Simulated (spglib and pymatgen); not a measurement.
**ErZrSb structure problem**

A powder of ErZrSb is tetragonal.

Simulated powder pattern, Mo Kα, λ = 0.71073 Å (kinematic, ideal powder, no thermal factors, no anomalous dispersion; the 18 strongest lines at most, above 1 %, up to 2θ = 45°):

```csv
2θ (°),I/Imax (%)
12.13,14
13.57,50
14.45,96
14.86,45
15.68,57
16.82,100
19.24,77
24.39,17
24.40,47
24.91,33
27.35,28
29.12,24
31.06,23
31.25,16
31.26,22
32.28,30
35.14,27
43.89,12
```

Task: Index the lines and give the lattice centring and cell parameters.

Result: Centring I, a = 4.2523 Å, b = 4.2523 Å, c = 16.4888 Å, α = 90.00°, β = 90.00°, γ = 90.00°. Lines: 12.13° (103), 13.57° (110), 14.45° (112), 14.86° (006), 15.68° (105), 16.82° (114), 19.24° (200), 24.39° (109), 24.40° (206), 24.91° (215), 27.35° (220), 29.12° (1 0 11), 31.06° (312), 31.25° (219), 31.26° (226), 32.28° (314), 35.14° (2 1 11), 43.89° (420). The structure behind the pattern has space group I4/mmm (No. 139); the lines alone need not fix it.

Structure: Materials Project mp-5848, relaxed with DFT. Analysis: spglib and pymatgen, 0.01 Å.
